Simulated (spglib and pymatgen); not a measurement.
```xyz
9
Lattice="8.2325 0.0000 0.0000 -4.1162 7.1295 0.0000 0.0000 0.0000 4.1645" Properties=species:S:1:pos:R:3 pbc="T T T"
Er     1.9193     0.0000     2.0823
Er     3.1566     5.4673     2.0823
Er    -0.9597     1.6622     2.0823
Er     5.0066     0.0000     0.0000
Er     1.6129     2.7937     0.0000
Er    -2.5033     4.3358     0.0000
Fe     0.0000     0.0000     0.0000
Bi     0.0000     4.7530     2.0823
Bi     4.1162     2.3765     2.0823
```

Problem. Find the space group, the conventional cell and the occupied Wyckoff positions.

Solution. Hexagonal, point group -6m2, Pearson symbol hP9; the primitive cell holds 9 atoms. Sites, in one of the equivalent choices of origin:

Space group P-62m (No. 189); a = b = 8.2325 Å, c = 4.1645 Å, α = β = 90.00°, γ = 120.00°

```
atom  site  symmetry       x       y       z
----  ----  --------  ------  ------  ------
Er      3g       m2m  0.7669  0.7669  0.5000
Er      3f       m2m  0.0000  0.6081  0.0000
Fe      1a      -62m  0.0000  0.0000  0.0000
Bi      2d      -6..  0.3333  0.6667  0.5000
```

The structure is the DFT-relaxed one (GGA, GGA+U or r2SCAN) of Materials Project entry mp-1206002. Worked out with spglib and pymatgen to 0.01 Å.
